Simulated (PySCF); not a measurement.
Gas-phase reaction: 2 GeH₄ + O₂ → Ge₂O₂ + 4 H₂

Computed with PySCF and rigid-rotor harmonic-oscillator thermochemistry at 1 bar. † marks an energy on the PBE0/def2-TZVP geometry and frequencies; other levels use their own. MP2 freezes the core. Open shells (unrestricted): O₂ (multiplicity 3); the rest are closed-shell singlets. B3LYP is the form with VWN-RPA correlation. Ge: all electrons, no relativistic terms. Ge₂O₂: computed as isolated molecules; such fragments, hydroxides, amides, oligomers or adducts are transient or little studied in the gas. MP2 isn't extrapolated to the basis-set limit.

```tsv
level	ΔH°(298 K), kJ
B3LYP/def2-TZVP†	-406
BLYP/def2-TZVP†	___
MP2/def2-TZVPP†	___
PBE0/def2-QZVP†	-356
PBE0/def2-TZVP	-352
r2SCAN/def2-TZVP†	-372
ωB97M-V/def2-TZVP†	___
```

Q: Complete the blanks.

A: 
- BLYP/def2-TZVP†, ΔH°(298 K), kJ: -438
- MP2/def2-TZVPP†, ΔH°(298 K), kJ: -449
- ωB97M-V/def2-TZVP†, ΔH°(298 K), kJ: -416
